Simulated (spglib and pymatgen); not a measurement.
Space group Pnma (No. 62); a = 7.390 Å, b = 4.587 Å, c = 7.922 Å, α = β = γ = 90.00°

| atom | site | symmetry | x | y | z |
|---|---|---|---|---|---|
| Ca | 4c | .m. | 0.0080 | 0.2500 | 0.3030 |
| Sb | 4c | .m. | 0.1863 | 0.2500 | 0.9091 |
| Pt | 4c | .m. | 0.1956 | 0.7500 | 0.0859 |

All Pt atoms are moved by 0.15 Å along [100], the rest is kept.

Task: Give the symmetry of the changed crystal and its independent sites.

Result: Orthorhombic, point group mm2 (order 4, from 8), Pearson symbol oP12. Geometry alone; nothing is said of energy. Sites in one of the equivalent settings:

Space group Pmc2₁ (No. 26); a = 4.587 Å, b = 7.922 Å, c = 7.390 Å, α = 90.00°, β = 90.00°, γ = 90.00°

| atom | site | symmetry | x | y | z |
|---|---|---|---|---|---|
| Ca | 2a | m.. | 0.0000 | 0.4470 | 0.0080 |
| Ca | 2b | m.. | 0.5000 | 0.0530 | 0.9920 |
| Sb | 2a | m.. | 0.0000 | 0.1591 | 0.6863 |
| Sb | 2b | m.. | 0.5000 | 0.3409 | 0.3137 |
| Pt | 2b | m.. | 0.5000 | 0.6641 | 0.1753 |
| Pt | 2a | m.. | 0.0000 | 0.1641 | 0.2841 |

Structure: Materials Project mp-8487, relaxed with DFT. By spglib and pymatgen, symprec 0.01 Å.
